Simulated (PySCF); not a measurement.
Isomers of C5H8. All species are isolated molecules in the gas phase. One relaxed conformer stands for each flexible species; it need not be the lowest. Strings in code marks are SMILES.

Calculation: B3LYP-D3(BJ)/def2-TZVP (PySCF). All candidates: neutral, multiplicity 1. B3LYP has the VWN-RPA correlation part, as in Gaussian. Delta-SCF ions had no search for a lower state. Excitations are Tamm–Dancoff values on a coarser integration grid. The basis has no diffuse functions, so Rydberg states are missing or too high.

```
Property                                   Value
--------------------------------------  --------
vertical ionisation energy (Delta-SCF)   8.41 eV
HOMO                                    -6.26 eV
T1 excitation (TDA)                      3.21 eV
```

### Question
Name which member has these values.
A) `CC1=C(C)C1`
B) `C=C/C=C/C` (C–C–C–C torsion 180°)
C) `C[C@@H]1C=CC1`
D) `CCC1=CC1` (C–C–C–C torsion 0°)

### Answer
B, `C=C/C=C/C` (C–C–C–C torsion 180°). The others give `CCC1=CC1` (C–C–C–C torsion 0°): 9.04 eV, -6.62 eV, 4.33 eV; `CC1=C(C)C1`: 8.60 eV, -6.28 eV, 4.42 eV; `C[C@@H]1C=CC1`: 9.33 eV, -6.93 eV, 4.36 eV
